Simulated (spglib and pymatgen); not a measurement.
PrBe13 structure problem

An unreduced description of a crystal follows.

```
PrBe13
1.0
    0.00000    -5.17032     5.17032
    0.00000     0.00000   -10.34065
    5.17032    10.34065     5.17032
Be Pr
26 2
Cartesian
  0.62142  -2.32152   3.73566
  3.97613   6.20351   3.73566
  5.14297   8.01912   6.71811
  3.97613   2.84880   4.90249
  2.80929   2.84880  -2.08344
  3.97613   4.66441  -1.43467
  0.62142  -3.48836  -0.26783
  0.62142  -1.15469  -0.26783
  2.16052   1.68196  -0.26783
  5.14297   9.83473  -0.26783
  2.80929   4.66441  -5.43815
  2.80929   2.84880   1.54778
  2.80929   1.03319   4.90250
  3.97613   4.01564   3.08688
  3.97613   6.85228  -2.08344
  2.16052   4.01564  -0.26783
  3.97613   4.66441   0.89901
  2.16052   2.84880  -6.60499
  3.97613   6.85228   1.54778
  5.14297   8.01912   3.08688
  2.16052   2.84880  -4.27131
  3.97613   4.01564   6.71811
  5.14297   6.20351  -0.26783
  0.62142  -2.32152  -4.27131
  3.97613   6.20351  -4.27131
  3.97613   2.84880  -0.26783
  1.39097   0.26364  -2.85299
  1.39097   0.26364   2.31734
```

Reduce this cell to its standard setting and name the space group.

Cubic, point group m-3m, Pearson symbol cF112; the primitive cell holds 28 atoms. Sites, in one of the equivalent choices of origin:

Space group Fm-3c (No. 226); a = b = c = 10.3407 Å, α = β = γ = 90.00°

```
atom  site  symmetry       x       y       z
----  ----  --------  ------  ------  ------
Pr      8a       432  0.2500  0.2500  0.2500
Be      8b      m-3.  0.0000  0.0000  0.0000
Be     96i       m..  0.0000  0.1128  0.1756
```

Coordinates from mp-1193529 of the Materials Project (computed, not measured). Worked out with spglib and pymatgen to 0.01 Å.
